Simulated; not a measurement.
Input and output of a self-consistent single point for BiRhO₃ (P1, 5 atoms in the cell) (unnamed code).

Level of theory: r2SCAN, default PAW files made with PBE (plane waves; the unnamed code).

```xyz
5
Lattice="3.8036 0.0000 0.0000 0.0000 3.8036 0.0000 0.0000 0.0000 3.8036" Properties=species:S:1:pos:R:3 pbc="T T T"
Bi     0.0182    -0.0107     0.0140
Rh     1.8637     1.8549     1.8807
O      0.0329     1.9013     1.9418
O      1.8583     1.9102    -0.0058
O      1.9324     0.0496     1.8747
```

Reference input (self-consistent single point, DFT, r2SCAN, plane waves, default PAW files made with PBE): basis.ecutwfc = 500 eV; kpoints.mp_grid.grid = 6 6 6; hamiltonian.xc = r2scan; hamiltonian.pseudopotentials = {kind: paw} (the program's default PAW files); scf.occupations.method = fermi_dirac; scf.occupations.width = 0.1 eV. This run's input differs from it in these lines:

Input for the unnamed code:
```diff
@@ -13,3 +13,3 @@
 basis:
-  ecutwfc: 500.0
+  ecutwfc: 400.0
 kpoints:
```

Output, abridged:

```
SCF iter   1: F=—  HF=-20527.090534 eV  |F-HF|=—  |Δ(HF+E_count)|=         —  Δρ=2.01e-2  dr2=1.32e-1  dr2_τ=3.82e-1  ethr=1.77e-3  ⟨swp⟩=5.5  Hψ=13434  notcnv=0
all-band conjugate gradients solve this SCF's bands
preconditioner: auto → Kerker (q_TF=auto, 2.685 Å⁻¹)
SCF iter   2: F=—  HF=-20527.221059 eV  |F-HF|=—  |Δ(HF+E_count)|=   1.31e-1  Δρ=1.24e-2  dr2=4.72e-2  dr2_τ=2.36e-3  ethr=2.65e-4  ⟨swp⟩=2.4  Hψ=6468  notcnv=0  defer=10
   [... lines left out ...]
SCF iter   6: F=—  HF=-20527.217671 eV  |F-HF|=—  |Δ(HF+E_count)|=   5.45e-6  Δρ=2.21e-4  dr2=1.79e-5  dr2_τ=3.27e-6  ethr=1.86e-7  ⟨swp⟩=2.0  Hψ=4910  notcnv=0  defer=10
SCF iter   7: F=—  HF=-20527.217670 eV  |F-HF|=—  |Δ(HF+E_count)|=   1.13e-6  Δρ=4.27e-5  dr2=6.66e-7  dr2_τ=6.76e-8  ethr=3.58e-8  ⟨swp⟩=2.1  Hψ=5102  notcnv=0  defer=10
SCF iter   8: F=-20527.217671 eV  HF=-20527.217671 eV  |F-HF|=3.45e-8  |Δ(HF+E_count)|=   4.03e-7  Δρ=1.32e-5  dr2=7.11e-8  dr2_τ=7.43e-9  ethr=2.00e-10  ⟨swp⟩=6.9  Hψ=15750  notcnv=0
SCF 1 converged in 8 iterations: F = -20527.217671 eV  dr2 = 7.11e-8
Free energy (F): -20527.217671 eV
Internal energy: -20527.189312 eV  (E = F + TS)
E sigma→0 (E₀):  -20527.203492 eV
Entropy (-TS):   -0.028358 eV (-5.672 meV/atom)
Fermi energy:    16.761730 eV
--- Forces (eV/Å), atoms counted from 1 ---
  atom   1  Bi    -0.12681622    -0.29956594    -0.14639070
  atom   2  Rh     2.40412633     3.13029436     0.55629504
  atom   3  O     -2.23953826     0.13902632     0.13471866
  atom   4  O     -0.14411872     0.15631850    -0.47791951
  atom   5  O      0.10650711    -3.12591934    -0.06675323
--- Stress (GPa, compression-positive) ---
       30.665525      -0.501943      -0.040075
       -0.501940      32.543452      -0.032926
       -0.040073      -0.032927      28.848077
  P = ⅓ Tr σ = 30.6857 GPa (306.857 kbar)
  The stress holds the Pulay correction. Without it, at fixed plane waves, as pw.x and ABINIT print it: P = 29.5406 GPa
```

The run converged in 8 iterations. Against the reference run the free energy goes up by 8.0 meV/atom, the pressure stays at 30.69 GPa and the largest force hardly changes (3.989 to 3.986 eV/Å).

The starting cell was generated: these elements placed on a structure prototype, without a prior relaxation; it need not be a known phase or ordering of this composition. Its atoms were displaced at random. Spin polarisation is off. Forces in this geometry exceed 1 eV/Å. The unnamed code's pressure includes its estimate of the finite-basis (Pulay) stress. Without the estimate this run gives 29.54 GPa. The cutoff lies below the one recommended for these files.
